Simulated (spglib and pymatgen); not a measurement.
Space group P-1 (No. 2); a = 5.2771 Å, b = 7.6675 Å, c = 7.6807 Å, α = 103.60°, β = 91.67°, γ = 95.40°

```csv
atom,site,symmetry,x,y,z
Ba,2i,1,0.8068,0.2231,0.0711
Cu,2i,1,0.1803,0.6440,0.4030
P,2i,1,0.2868,0.1919,0.3996
P,2i,1,0.3110,0.2662,0.7805
O,2i,1,0.0927,0.3358,0.4157
O,2i,1,0.2130,0.0324,0.2452
O,2i,1,0.5633,0.2775,0.3955
O,2i,1,0.2716,0.1243,0.5857
O,2i,1,0.4260,0.6244,0.2117
O,2i,1,0.2987,0.1578,0.9228
O,2i,1,0.0903,0.3887,0.7951
```

**Question.** Decompose the zone-centre vibrations into irreducible representations and say which are IR or Raman active.

**Answer.** Point group -1, 22 atoms in the primitive cell, 66 modes. Γ = 33Ag + 33Au. Acoustic: 3Au. IR active: 30Au. Raman active: 33Ag. Silent: none. (Labels as in phonopy's character tables, standard setting.)

Structure: Materials Project mp-8851, relaxed with DFT. Analysis: spglib and pymatgen, 0.01 Å.
